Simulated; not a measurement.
Convergence series on Mg4Te3S (Pmm2, 8 atoms in the cell)

```
CELL_PARAMETERS angstrom
      4.46589     0.00000     0.00000
      0.00000     8.99732     0.00000
      0.00000     0.00000     6.26164
ATOMIC_POSITIONS crystal
  Mg 0.00000 0.27420 0.98146
  Mg 0.00000 0.72580 0.98146
  Mg 0.50000 0.00000 0.49162
  Mg 0.50000 0.50000 0.54006
  Te 0.50000 0.26155 0.25040
  Te 0.50000 0.73845 0.25040
  Te 0.00000 0.00000 0.75735
  S  0.00000 0.50000 0.74725
```

Method of the run: HSE06, default PAW files made with PBE (plane waves).

The starting cell comes from a database of computed structures (which also holds hypothetical and non-ambient phases and stackings), without a prior relaxation at this level. Its lattice was rescaled by a random factor within 2.5 % of one. Spin-orbit coupling is off. The program's pressure includes its estimate of the finite-basis (Pulay) stress. The shifted mesh does not hold Γ, so a gap read on it misses any band edge there.

Held fixed: basis.ecutwfc = 420 eV; kpoints.mp_grid.shift = 0.5 0.5 0.5; hamiltonian.xc = hse06; hamiltonian.pseudopotentials = {kind: paw} (the program's default PAW files); scf.occupations.method = fixed.

ΔF is the free energy per atom less that of the last row (4 2 3).

| kpoints.mp_grid.grid | ΔF (meV/atom) | pressure (GPa) | largest force (eV/Å) | gap on the mesh (eV) | k-points | iterations | rough core time (s) |
|---|---|---|---|---|---|---|---|
| 2 1 2 | -125.2 | -2.01 | 0.086 | 5.173 | 1 | 16 | 40 |
| 3 1 2 | -65.4 | -1.57 | 0.082 | 4.584 | 2 | 16 | 60 |
| 3 2 2 | -8.4 | -1.19 | 0.070 | 4.328 | 2 | 15 | 90 |
| 4 2 3 | 0.00 | -1.12 | 0.072 | 3.932 | 4 | 15 | 200 |

Gap on the mesh within 0.02 eV of the last row: only the last setting itself: the one before it still differs by 0.40 eV, so the series does not show convergence to this tolerance.

The gap is read on the k-point mesh of the run and can differ from the gap over the whole zone at this level.

Keys are those of the program.
